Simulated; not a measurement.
# La2PbS4 (I-42d): the host for defect calculations, part 2 of 3

Aim: the runs on the perfect crystal La2PbS4 (I-42d) that a defect calculation needs first.

Plane-wave PAW DFT, PBEsol; relaxation of the host's cell and atoms; PAW set soft_1 (the session's first sound run).

So far: The starting structure; Host cell relaxation. The relaxed cell has a = 8.687, c = 8.646 Å (conventional setting).

### Step 3. Dielectric tensors of the host

The response to a uniform electric field gives the electronic dielectric tensor.

This step: plane-wave PAW DFPT, PBEsol; dielectric tensors, Born charges and zone-centre modes of the host; PAW set soft_1.

File eps/input.yaml:

```yaml
crystal:
  lattice:
    - [-4.3435508332, 4.3435508332, 4.3231934572]
    - [4.3435508332, -4.3435508332, 4.3231934572]
    - [4.3435508332, 4.3435508332, -4.3231934572]
  atoms:
    - { symbol: La, position: [0.375, 0.2598687168, 0.3848687168] }
    - { symbol: La, position: [0.875, 0.9901312832, 0.6151312832] }
    - { symbol: La, position: [0.7401312832, 0.125, 0.1151312832] }
    - { symbol: La, position: [0.0098687168, 0.625, 0.8848687168] }
    - { symbol: Pb, position: [0.25, 0.75, 0.5] }
    - { symbol: Pb, position: [0.5, 0.5, 0.0] }
    - { symbol: S, position: [0.2706258833, 0.0231659472, 0.9053852838] }
    - { symbol: S, position: [0.6322193365, 0.2268340528, 0.747459936] }
    - { symbol: S, position: [0.4793741167, 0.8847594005, 0.252540064] }
    - { symbol: S, position: [0.7731659472, 0.5206258833, 0.4053852838] }
    - { symbol: S, position: [0.6347594005, 0.7293741167, 0.752540064] }
    - { symbol: S, position: [0.1152405995, 0.3677806635, 0.5946147162] }
    - { symbol: S, position: [0.9768340528, 0.8822193365, 0.247459936] }
    - { symbol: S, position: [0.1177806635, 0.3652405995, 0.0946147162] }
basis:
  ecutwfc: 420
hamiltonian:
  xc: pbesol
  pseudopotentials: { kind: paw, paw: { folder: soft_1 }, xc_functional: pbe }
kpoints:
  mp_grid: { grid: [4, 4, 4] }
scf:
  occupations: { method: fixed }
  max_iter: 100
phonons:
  method: dfpt
  dielectric: true
  rigid_motions: translations
```

Command:

```sh
dft run input.yaml --threads 4 --pin off --max-ram 15073MiB --backend cpu --events-out ev --progress --plain --runs-dir out
```

Numbers of over 12 decimals in the logs are rounded to 6 here.

The program printed:

```text
[...]
Crystal: 14 atoms, lattice volume = 326.253 Å³
Basis set: ecut = 420 eV, 6427 PW (Γ), exchange–correlation on 120×120×120 points (8 copies of the dense FFT grid, shifted against one another)
Bands: 74, of which v1, the nominal top of the filled ones, is band 60 counted from 1 (59 counted from 0)
Symmetry: 8 space group operations
k-points: 36 of 64 (irreducible under 1 space group operation, time reversal used)
[...]
SCF iter   1: F=—  HF=-55273.006370 eV  |F-HF|=—  |Δ(HF+E_count)|=         —  Δρ=5.30e-2  dr2=3.98e1  ethr=3.10e-3  ⟨swp⟩=5.1  Hψ=11490  notcnv=0  defer=151
[...]
SCF iter  12: F=-55263.908763 eV  HF=-55263.908763 eV  |F-HF|=1.46e-11  |Δ(HF+E_count)|=  3.64e-11  Δρ=4.67e-8  dr2=1.12e-11  ethr=1.00e-12  ⟨swp⟩=30.1  Hψ=28878  notcnv=0
SCF 1 converged in 12 iterations: F = -55263.908763 eV  dr2 = 1.12e-11
[...]
NSCF: frozen V_eff on 1 k-points
DFPT response loops at Γ: preconditioner auto → Resta (q_TF=auto, 2.309 Å⁻¹)  ε∞=5.2 (no band partly filled); β = 1.00, the filter's whole step (`scf.mixing.beta` (0.50) is not read by the response loops at its default; [...]
── the response to a field inside a basis, on 4×4×4 k-points: an SCF that follows is theirs, and a resumed run solves both again ──
Bands: 61, of which v1, the nominal top of the filled ones, is band 60 counted from 1 (59 counted from 0)
k-points: 11 of 64 (time reversal used)
[...]
Eigensolver: Dense (11 Hₖ)
SCF iter   1: F=—  HF=-55263.325484 eV  |F-HF|=—  |Δ(HF+E_count)|=         —  Δρ=5.02e-4  dr2=3.33e-4  ethr=1.00e-1
[...]
SCF iter   5: F=-55263.325551 eV  HF=-55263.325551 eV  |F-HF|=6.43e-9  |Δ(HF+E_count)|=   1.05e-7  Δρ=2.44e-6  dr2=2.56e-8  ethr=2.84e-10
SCF 1 converged in 5 iterations: F = -55263.325551 eV  dr2 = 2.56e-8
[...]
SCF converged after 12 iterations
Free energy (F): -55263.908763 eV
[...]
Internal energy: -55263.908763 eV  (E = F + TS)
E sigma→0 (E₀):  -55263.908763 eV
Fermi energy:    9.238499 eV
[...]
--- Band table (eV; the first three rows and the last of 36) ---
[...]
[... further k-points left out ...]
--- Phonons (Γ-DFPT): 8 representative perturbations + reference, on 36 of 64 k-points (Σ response iterations 32) ---
  k mesh reduced under 1 symmetry operation, with k and −k counted as one. Each operation leaves every solved perturbation unchanged. A smaller set is not considered because the run solves the response to a homogeneous field
  ASR residual: 2.339e-5 → 0.000e0 eV/Å²; symmetrization residual: 1.218e-5 eV/Å²
  ASR residual per site (eV/Å²): 2.34e-5 2.34e-5 2.34e-5 2.34e-5 1.33e-5 1.33e-5 1.65e-5 1.65e-5 1.65e-5 1.65e-5 1.65e-5 1.65e-5 1.65e-5 1.65e-5
  Γ frequencies (cm⁻¹): 0.00 0.00 0.00 42.59 56.11 57.09 57.09 67.67 67.67 83.68 86.63 108.05 108.23 108.23 113.07 114.52 114.52 129.65 141.91 141.91 144.47 144.47 162.90 173.57 180.50 181.72 181.72 185.36 190.58 190.58 207.50 208.92 215.43 222.77 222.77 [...]
  ε∞ (high-frequency dielectric tensor):
        9.959122     0.000000    -0.000000
        0.000000     9.959122    -0.000000
       -0.000000    -0.000000     9.639027
  ε⁰ (static dielectric tensor: ions relaxed, cell fixed):
       38.553937     0.000000    -0.000000
        0.000000    38.553937    -0.000000
       -0.000000    -0.000000    34.963621
  ε⁰ − ε∞ (ionic part):
       28.594815     0.000000    -0.000000
        0.000000    28.594815    -0.000000
       -0.000000    -0.000000    25.324595
  softest optical mode at Γ: 42.59 cm⁻¹; the repairs (sum rule, projections) moved no ω² at Γ by more than (2.13 cm⁻¹)²
  Born effective charges Z* (e; rows j = field, columns β = displacement):
    site 0:
         4.25401   -0.00000   -0.00000
        -0.00000    4.07130    0.15089
        -0.00000    0.05163    4.32594
    site 1:
         4.25401    0.00000   -0.00000
         0.00000    4.07130   -0.15089
        -0.00000   -0.05163    4.32594
    site 2:
         4.07130    0.00000   -0.15089
        -0.00000    4.25401    0.00000
        -0.05163   -0.00000    4.32594
    site 3:
         4.07130    0.00000    0.15089
         0.00000    4.25401    0.00000
         0.05163   -0.00000    4.32594
    site 4:
         4.13924    0.20176   -0.00000
        -0.20176    4.13924   -0.00000
        -0.00000   -0.00000    4.05062
    site 5:
         4.13924   -0.20176   -0.00000
         0.20176    4.13924   -0.00000
        -0.00000   -0.00000    4.05062
    site 6:
        -3.22984   -0.30823   -0.23928
        -0.24014   -3.00244   -0.17444
        -0.19048   -0.18485   -3.17563
    site 7:
        -3.22984    0.30823   -0.23928
         0.24014   -3.00244    0.17444
        -0.19048    0.18485   -3.17563
    site 8:
        -3.22984    0.30823    0.23928
         0.24014   -3.00244   -0.17444
         0.19048   -0.18485   -3.17563
    site 9:
        -3.00244   -0.24014   -0.17444
        -0.30823   -3.22984   -0.23928
        -0.18485   -0.19048   -3.17563
    site 10:
        -3.00244    0.24014   -0.17444
[...]
site 11:
[...]
site 12:
[...]
site 13:
[...]
Z* charge neutrality: 4.439e-2 e pre-enforcement
  solved inside a basis spanned on kpoints, on 4×4×4 k-points, its susceptibility summed on 8×8×8: ε∞ is read to err by 3.4e-2, Z* by 3.2e-2 e (field_mesh: kpoints solves on kpoints); Z* is corrected for what the basis lacks
  optical modes at Γ without the LO–TO term, one row a degenerate level:
      ω (cm⁻¹)  modes    IR ((D/Å)²/amu)
[...]
optical modes at Γ + LO–TO along q̂ = [1.0000, 0.0000, 0.0000]:
      ω (cm⁻¹)  modes    IR ((D/Å)²/amu)
[...]
optical modes at Γ + LO–TO along q̂ = [0.0000, 1.0000, 0.0000]:
      ω (cm⁻¹)  modes    IR ((D/Å)²/amu)
[...]
optical modes at Γ + LO–TO along q̂ = [0.0000, 0.0000, 1.0000]:
      ω (cm⁻¹)  modes    IR ((D/Å)²/amu)
[...]
190.58      2             5.2061
        207.50      1             0.0000
        208.67      1             0.0430
        215.43      1             0.0000
        222.77      2             1.0529
        229.84      1             0.0000
        239.96      1             0.0000
        241.25      1             0.0000
        261.52      1             0.0000
        267.29      2             0.7460
        273.96      1             0.0000
        285.87      1            73.3139
```

It took 8.7 min on 4 threads of Arm Neoverse V2, shared host; peak memory 4.5 GiB.

Electronic dielectric tensor:

```
9.96 0.00 0.00
0.00 9.96 0.00
0.00 0.00 9.64
```

Static dielectric tensor:

```
38.55  0.00  0.00
 0.00 38.55  0.00
 0.00  0.00 34.96
```

The principal values of the electronic dielectric tensor are 9.64, 9.96 and 9.96. The principal values of the static dielectric tensor are 34.96, 38.55 and 38.55.

### Step 4. Primitive cell on a dense mesh

A dense mesh gives the host's converged energy, against which the supercell's sampling is tested.

This step: plane-wave PAW DFT, PBEsol; single point of the host's primitive cell on a dense mesh; PAW set soft_1.

dense/input.yaml, as its differences from eps/input.yaml of step 3:

```diff
@@ -22,2 +22,3 @@
   ecutwfc: 420
+  xc_grid: 2
 hamiltonian:
@@ -26,9 +27,5 @@
 kpoints:
-  mp_grid: { grid: [4, 4, 4] }
+  mp_grid: { grid: [5, 5, 5] }
 scf:
-  occupations: { method: fixed }
-  max_iter: 100
-phonons:
-  method: dfpt
-  dielectric: true
-  rigid_motions: translations
+  occupations: { method: fermi_dirac, width: 0.01 }
+  max_iter: 80
```

The program printed:

```text
[...]
Crystal: 14 atoms, lattice volume = 326.253 Å³
Basis set: ecut = 420 eV, 6427 PW (Γ), exchange–correlation on 108×108×108 points (8 copies of the dense FFT grid, shifted against one another)
Bands: 74, of which v1, the nominal top of the filled ones, is band 60 counted from 1 (59 counted from 0)
Symmetry: 8 space group operations
[...]
k-points: 18 of 125 (time reversal used)
[...]
SCF iter   1: F=—  HF=-55273.005376 eV  |F-HF|=—  |Δ(HF+E_count)|=         —  Δρ=5.30e-2  dr2=3.98e1  ethr=3.10e-3  ⟨swp⟩=7.1  Hψ=6099  notcnv=0
[...]
SCF iter   9: F=-55263.908758 eV  HF=-55263.908758 eV  |F-HF|=6.12e-8  |Δ(HF+E_count)|=   8.96e-8  Δρ=3.69e-6  dr2=8.36e-8  ethr=2.72e-10  ⟨swp⟩=24.2  Hψ=6872  notcnv=0
SCF 1 converged in 9 iterations: F = -55263.908758 eV  dr2 = 8.36e-8
[...]
SCF converged after 9 iterations
Free energy (F): -55263.908758 eV
[...]
Internal energy: -55263.908758 eV  (E = F + TS)
E sigma→0 (E₀):  -55263.908758 eV
Fermi energy:    10.305735 eV
[...]
```

The job ended after 14 s (4 threads; peak memory 1 GiB; 54 s of CPU time).

### Step 5. Self-consistent run

This step: plane-wave PAW DFT, PBEsol; single point of the defect-free supercell, a test of its k-points; PAW set soft_1.

System of this step: La2PbS4 (I-42d). The structure is tetragonal, space group I-42d (No. 122). The conventional cell has a = 8.687 Å, b = 8.687 Å, c = 8.646 Å, α = 90.00°, β = 90.00°, γ = 90.00°. Nearest to La lie 8 S at 2.89 to 3.11 Å. Nearest to Pb lie 8 S at 2.97 to 3.10 Å. Nearest to S lie 4 La at 2.89 to 3.11 Å and 2 Pb at 2.97 to 3.10 Å. Farther neighbours and most contacts between anions are not listed.

File pristine.sampling/input.yaml:

```yaml
crystal:
  lattice:
    - [8.6871016664, 0.0, 0.0]
    - [0.0, 8.6871016664, 0.0]
    - [0.0, 0.0, 8.6463869144]
  atoms:
    - { symbol: La, position: [0.1348687168, 0.25, 0.125] }
    - { symbol: La, position: [0.6348687168, 0.75, 0.625] }
    - { symbol: La, position: [0.3651312832, 0.25, 0.625] }
    - { symbol: La, position: [0.8651312832, 0.75, 0.125] }
    - { symbol: La, position: [0.25, 0.8651312832, 0.875] }
    - { symbol: La, position: [0.75, 0.3651312832, 0.375] }
    - { symbol: La, position: [0.25, 0.6348687168, 0.375] }
    - { symbol: La, position: [0.75, 0.1348687168, 0.875] }
    - { symbol: Pb, position: [0.0, 0.5, 0.75] }
    - { symbol: Pb, position: [0.5, 0.0, 0.25] }
    - { symbol: Pb, position: [0.0, 0.0, 0.5] }
    - { symbol: Pb, position: [0.5, 0.5, 0.0] }
    - { symbol: S, position: [0.3289626739, 0.5764226099, 0.6942032734] }
    - { symbol: S, position: [0.8289626739, 0.0764226099, 0.1942032734] }
    - { symbol: S, position: [0.1710373261, 0.5764226099, 0.0557967266] }
    - { symbol: S, position: [0.6710373261, 0.0764226099, 0.5557967266] }
    - { symbol: S, position: [0.3289626739, 0.9235773901, 0.5557967266] }
    - { symbol: S, position: [0.8289626739, 0.4235773901, 0.0557967266] }
    - { symbol: S, position: [0.0764226099, 0.3289626739, 0.4442032734] }
    - { symbol: S, position: [0.5764226099, 0.8289626739, 0.9442032734] }
    - { symbol: S, position: [0.4235773901, 0.3289626739, 0.3057967266] }
    - { symbol: S, position: [0.9235773901, 0.8289626739, 0.8057967266] }
    - { symbol: S, position: [0.4235773901, 0.1710373261, 0.9442032734] }
    - { symbol: S, position: [0.9235773901, 0.6710373261, 0.4442032734] }
    - { symbol: S, position: [0.0764226099, 0.1710373261, 0.8057967266] }
    - { symbol: S, position: [0.5764226099, 0.6710373261, 0.3057967266] }
    - { symbol: S, position: [0.1710373261, 0.9235773901, 0.1942032734] }
    - { symbol: S, position: [0.6710373261, 0.4235773901, 0.6942032734] }
basis:
  ecutwfc: 420
  xc_grid: 2
hamiltonian:
  xc: pbesol
  pseudopotentials: { kind: paw, paw: { folder: soft_1 }, xc_functional: pbe }
kpoints:
  mp_grid: { grid: [1, 1, 1], shift: [0.25, 0.25, 0.25] }
scf:
  occupations: { method: fermi_dirac, width: 0.01 }
  max_iter: 80
```

The program printed:

```text
[...]
Crystal: 28 atoms, lattice volume = 652.506 Å³
Basis set: ecut = 420 eV, 12845 PW (Γ), exchange–correlation on 120×120×120 points (8 copies of the dense FFT grid, shifted against one another)
Bands: 148, of which v1, the nominal top of the filled ones, is band 120 counted from 1 (119 counted from 0)
Symmetry: 4 space group operations
k-points: 1
[...]
SCF iter   1: F=—  HF=-110546.072502 eV  |F-HF|=—  |Δ(HF+E_count)|=         —  Δρ=5.28e-2  dr2=7.92e1  ethr=3.10e-3  ⟨swp⟩=8.0  Hψ=701  notcnv=0
[...]
SCF iter   9: F=-110527.924096 eV  HF=-110527.924096 eV  |F-HF|=8.88e-8  |Δ(HF+E_count)|=   2.27e-7  Δρ=4.04e-6  dr2=1.55e-7  ethr=2.72e-10  ⟨swp⟩=26.0  Hψ=857  notcnv=0
SCF 1 converged in 9 iterations: F = -110527.924096 eV  dr2 = 1.55e-7
[...]
SCF converged after 9 iterations
Free energy (F): -110527.924096 eV
[...]
Internal energy: -110527.924096 eV  (E = F + TS)
E sigma→0 (E₀):  -110527.924096 eV
Fermi energy:    10.305269 eV
[...]
```

Wall time 4.9 s (4 threads); peak memory 0.89 GiB.

This step gave:

```yaml
energy_over_dense_mesh: -0.003806 eV/atom
```

(Continued in part 3 of 3.)

[Logs are printed without paths, hosts, clocks, repeated set-up lines and the standing remarks that a program may print on its own settings, such as how far it seeks lower states.]

[Hosts, paths, dates, database ids (printed as entryN), source tags and the programs' standing remarks are cut or masked in the printed files.]

[Runs of the host that timed out are not shown.]

[For some hosts the program warned that the k-mesh of the response run may be too coarse for force constants and the static dielectric constant; such warnings are not always shown.]
